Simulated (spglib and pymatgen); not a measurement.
Space group R3, hexagonal axes (No. 146); a = b = 6.4878 Å, c = 8.0544 Å, α = β = 90.00°, γ = 120.00°

| atom | site | symmetry | x | y | z |
|---|---|---|---|---|---|
| Ga | 3a | 3. | 0.0000 | 0.0000 | 0.3417 |
| Co | 3a | 3. | 0.0000 | 0.0000 | 0.6406 |
| Co | 9b | 1 | 0.0134 | 0.2573 | 0.1193 |
| Ge | 9b | 1 | 0.6206 | 0.0558 | 0.2199 |

The cell is strained by +2 % along [010]; perpendicular directions and fractional coordinates are kept.

Task: What space group results, and how do the sites split?

Result: Triclinic, point group 1 (order 1, from 3), Pearson symbol aP8. Sites in one of the equivalent settings:

Space group P1 (No. 1); a = 4.609 Å, b = c = 4.654 Å, α = 90.61°, β = γ = 90.52°

```csv
atom,site,symmetry,x,y,z
Ga,1a,1,0.3417,0.6583,0.6583
Co,1a,1,0.6406,0.3594,0.3594
Co,1a,1,0.3633,0.1379,0.8673
Co,1a,1,0.1327,0.6367,0.1379
Co,1a,1,0.8621,0.8673,0.6367
Ge,1a,1,0.6552,0.8360,0.1596
Ge,1a,1,0.8405,0.3449,0.8360
Ge,1a,1,0.1640,0.1595,0.3449
```

The structure is the DFT-relaxed one (GGA, GGA+U or r2SCAN) of Materials Project entry mp-1224863. (spglib and pymatgen; tolerance 0.01 Å.)
